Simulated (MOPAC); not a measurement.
Input file for MOPAC: PM6 on CH3FOPb (SMILES C[O][Pb][F]), a point of a torsion scan.

```
PM6 1SCF PRECISE CHARGE=0 THREADS=1
CH3FOPb

C     -0.92408188 1    -0.19997585 1     0.13923162 1
O     -0.39029999 1     1.07375688 1     0.27976062 1
Pb    -0.65428663 1     3.11623179 1     0.31557823 1
F     -2.71284511 1     3.46579447 1    -0.01893319 1
H     -0.44663972 1    -0.70595319 1    -0.70826091 1
H     -2.00534789 1    -0.17318532 1    -0.03054708 1
H     -0.72340948 1    -0.78331549 1     1.04572299 1
```

It printed:

```
*******************************************************************************
 **                                                                           **
 **                              MOPAC v23.2.5                                **
 **                                                                           **
 *******************************************************************************
 ** MOPAC's Digital Object Identifier: https://doi.org/10.5281/zenodo.6511958 **
 **                                                                           **
 ** Please cite the open-source release paper for use of this MOPAC version:  **
 ** J. E. Moussa and J. J. P. Stewart (2026)                                  **
 ** MOPAC: An open-source semiempirical molecular orbital program             **
 ** J. Open Source Softw., 11(119), 8025, https://doi.org/10.21105/joss.08025 **
 *******************************************************************************

                              PM6 CALCULATION RESULTS

 *******************************************************************************
 *  PM6        - The PM6 Hamiltonian to be used
 *
 *
 *
 *                 CHARGE ON SYSTEM = 0
 *
 *
 *
 *  PRECISE    - TIGHTER CRITERIA TO BE USED
 *  1SCF       - DO 1 SCF AND THEN STOP
 *  THREADS=1  - MULTI-THREADING NOT USED
 *  T=         - A TIME OF 172800.0 SECONDS REQUESTED
 *  DUMP=N     - RESTART FILE WRITTEN EVERY 7200.0 SECONDS REQUESTED
 *******************************************************************************
PM6 1SCF PRECISE CHARGE=0 THREADS=1
 CH3FOPb

   ATOM   CHEMICAL          X               Y               Z
  NUMBER   SYMBOL      (ANGSTROMS)     (ANGSTROMS)     (ANGSTROMS)

     1       C         -0.92408188  *  -0.19997585  *   0.13923162  *
     2       O         -0.39029999  *   1.07375688  *   0.27976062  *
     3      Pb         -0.65428663  *   3.11623179  *   0.31557823  *
     4       F         -2.71284511  *   3.46579447  *  -0.01893319  *
     5       H         -0.44663972  *  -0.70595319  *  -0.70826091  *
     6       H         -2.00534789  *  -0.17318532  *  -0.03054708  *
     7       H         -0.72340948  *  -0.78331549  *   1.04572299  *



          CARTESIAN COORDINATES

    NO.       ATOM           X           Y           Z

     1         C         -0.9241     -0.2000      0.1392
     2         O         -0.3903      1.0738      0.2798
     3        Pb         -0.6543      3.1162      0.3156
     4         F         -2.7128      3.4658     -0.0189
     5         H         -0.4466     -0.7060     -0.7083
     6         H         -2.0053     -0.1732     -0.0305
     7         H         -0.7234     -0.7833      1.0457

 General Reference for PM6:
 "Optimization of Parameters for Semiempirical Methods V: Modification of NDDO Approximations
 and Application to 70 Elements", J. J. P. Stewart, J. Mol. Mod., 13, 1173-1213 (2007)
 URL: https://link.springer.com/article/10.1007/s00894-007-0233-4

           Empirical Formula: C H3 O Pb F  =     7 atoms



      MOLECULAR POINT GROUP   :   Cs


      RHF CALCULATION, NO. OF DOUBLY OCCUPIED LEVELS = 12


 -------------------------------------------------------------------------------
 PM6 1SCF PRECISE CHARGE=0 THREADS=1
 CH3FOPb



     1SCF WAS SPECIFIED, SO BFGS WAS NOT USED
     SCF FIELD WAS ACHIEVED


                              PM6 CALCULATION
                                                       MOPAC v23.2.5 Linux




          FINAL HEAT OF FORMATION =        -83.99699 KCAL/MOL =    -351.44340 KJ/MOL


          COSMO AREA              =        119.16 SQUARE ANGSTROMS
          COSMO VOLUME            =        104.05 CUBIC ANGSTROMS

          IONIZATION POTENTIAL    =         10.306203 EV
          HOMO LUMO ENERGIES (EV) =        -10.306 -2.069
          NO. OF FILLED LEVELS    =         12
          MOLECULAR WEIGHT        =        257.2325         POINT GROUP:  Cs

          MOLECULAR DIMENSIONS (Angstroms)

            Atom       Atom       Distance
            H     7    F     4     4.81106
            H     6   Pb     3     2.75914
            H     7    H     5     1.72255


          SCF CALCULATIONS        =          1





   ATOM   CHEMICAL          X               Y               Z
  NUMBER   SYMBOL      (ANGSTROMS)     (ANGSTROMS)     (ANGSTROMS)

     1       C         -0.92408188  *  -0.19997585  *   0.13923162  *
     2       O         -0.39029999  *   1.07375688  *   0.27976062  *
     3      Pb         -0.65428663  *   3.11623179  *   0.31557823  *
     4       F         -2.71284511  *   3.46579447  *  -0.01893319  *
     5       H         -0.44663972  *  -0.70595319  *  -0.70826091  *
     6       H         -2.00534789  *  -0.17318532  *  -0.03054708  *
     7       H         -0.72340948  *  -0.78331549  *   1.04572299  *

                             CARTESIAN COORDINATES

   1    C       -0.924081880    -0.199975850     0.139231620
   2    O       -0.390299990     1.073756880     0.279760620
   3   Pb       -0.654286630     3.116231790     0.315578230
   4    F       -2.712845110     3.465794470    -0.018933190
   5    H       -0.446639720    -0.705953190    -0.708260910
   6    H       -2.005347890    -0.173185320    -0.030547080
   7    H       -0.723409480    -0.783315490     1.045722990


           Empirical Formula: C H3 O Pb F  =     7 atoms



      MOLECULAR POINT GROUP   :   Cs


                  EIGENVALUES
 -35.16989 -28.25298 -23.82825 -19.23145 -15.14693 -15.06482 -14.66326 -12.13905
 -12.09138 -10.98218 -10.34900 -10.30620  -2.06879  -0.79667  -0.61137   4.22653
   5.81547   5.87023   6.31617


              NET ATOMIC CHARGES AND DIPOLE CONTRIBUTIONS

  ATOM NO.   TYPE          CHARGE      No. of ELECS.   s-Pop       p-Pop
    1          C          -0.081827        4.0818     1.07043     3.01140
    2          O          -0.710124        6.7101     1.69177     5.01835
    3         Pb           1.118609        2.8814     1.92936     0.95203
    4          F          -0.666512        7.6665     1.95698     5.70953
    5          H           0.113886        0.8861     0.88611
    6          H           0.111994        0.8880     0.88801
    7          H           0.113973        0.8860     0.88603
 DIPOLE           X         Y         Z       TOTAL
 POINT-CHG.     5.145     1.156     0.916     5.352
 HYBRID        -1.549    -1.474    -0.320     2.162
 SUM            3.596    -0.318     0.595     3.659


          ATOMIC ORBITAL ELECTRON POPULATIONS

     Atom    s        px        py        pz
    1  C   1.07043   1.06883   0.82713   1.11544
    2  O   1.69177   1.81396   1.37508   1.82932
    3 Pb   1.92936   0.33203   0.39432   0.22568
    4  F   1.95698   1.82408   1.95200   1.93345
    5  H   0.88611
    6  H   0.88801
    7  H   0.88603

 **********************
 *                    *
 * JOB ENDED NORMALLY *
 *                    *
 **********************




 == MOPAC DONE ==
```

The run finished.

Cost: roughly 0.03 core-seconds.
